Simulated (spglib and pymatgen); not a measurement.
Film: HoSe, Fm-3m (No. 225), a = b = c = 5.7079 Å, α = β = γ = 90.00°.

Substrate: ZnO, P6₃mc (No. 186), a = b = 3.2373 Å, c = 5.2221 Å, α = β = 90.00°, γ = 120.00°; face (110).

Task: Find a small coincidence cell for low-index faces of HoSe on ZnO (110), and its misfit.

Result: One answer among several that fit: lattice matching after Zur and McGill, cells up to 250 Å², about 3 % in length and 1 % in angle, strain as put on the film; geometry alone, chemistry at the interface ignored.

| film face | film meshes | substrate meshes | area (Å²) | side 1 (Å) | side 2 (Å) | angle (°) | strain 1 (%) | strain 2 (%) |
|---|---|---|---|---|---|---|---|---|
| (001) | none | – | – | – | – | – | – | – |
| (110) | 4 | 3 | 87.8 | 5.61 | 15.67 | 90.0 | -1.8 | -3.0 |
| (111) | none | – | – | – | – | – | – | – |
| (211) | none | – | – | – | – | – | – | – |

ZnO: Coordinates from mp-2133 of the Materials Project (computed, not measured).

Coordinates from mp-464 of the Materials Project (computed, not measured). Worked out with spglib and pymatgen to 0.01 Å.
